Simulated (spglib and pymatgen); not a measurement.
```cif
data_Ag4Cs4F12
_chemical_formula_sum 'Cs4 Ag4 F12'
_space_group_name_H-M_alt 'I4/mcm'
_space_group_IT_number 140
_space_group_name_Hall '-I 4 2c'
_cell_length_a 6.32376
_cell_length_b 6.32376
_cell_length_c 8.74326
_cell_angle_alpha 90.000
_cell_angle_beta 90.000
_cell_angle_gamma 90.000
loop_
_atom_site_label
_atom_site_type_symbol
_atom_site_symmetry_multiplicity
_atom_site_Wyckoff_symbol
_atom_site_fract_x
_atom_site_fract_y
_atom_site_fract_z
_atom_site_occupancy
Cs1 Cs 4 a 0.00000 0.00000 0.25000 1
Ag1 Ag 4 d 0.00000 0.50000 0.00000 1
F1 F 8 h 0.23467 0.26533 0.00000 1
F2 F 4 b 0.00000 0.50000 0.25000 1
```

Task: Which lines does a powder of this crystal give with Cu Kα radiation (λ = 1.54184 Å)?

Result: Simulated powder pattern, Cu Kα, λ = 1.54184 Å (kinematic, ideal powder, no thermal factors, no anomalous dispersion; the 30 strongest lines at most, above 1 %, up to 2θ = 90°):

| 2θ (°) | d (Å) | I/Imax (%) | hkl |
|---|---|---|---|
| 28.22 | 3.162 | 52 | (200) |
| 28.56 | 3.126 | 100 | (112) |
| 35.02 | 2.562 | 6.8 | (202) |
| 40.34 | 2.236 | 35 | (220) |
| 41.30 | 2.186 | 16 | (004) |
| 50.17 | 1.819 | 41 | (312) |
| 50.78 | 1.798 | 20 | (204) |
| 58.37 | 1.581 | 11 | (400) |
| 59.11 | 1.563 | 21 | (224) |
| 66.08 | 1.414 | 9.2 | (420) |
| 66.25 | 1.411 | 9.1 | (332) |
| 67.62 | 1.385 | 8.4 | (116) |
| 69.92 | 1.345 | 1.3 | (422) |
| 74.00 | 1.281 | 10 | (404) |
| 80.50 | 1.193 | 11 | (512) |
| 80.98 | 1.187 | 11 | (424) |
| 81.78 | 1.178 | 10 | (316) |
| 87.20 | 1.118 | 3.3 | (440) |
| 89.72 | 1.093 | 1.6 | (008) |

Structure: Materials Project mp-561920, relaxed with DFT. By spglib and pymatgen, symprec 0.01 Å.
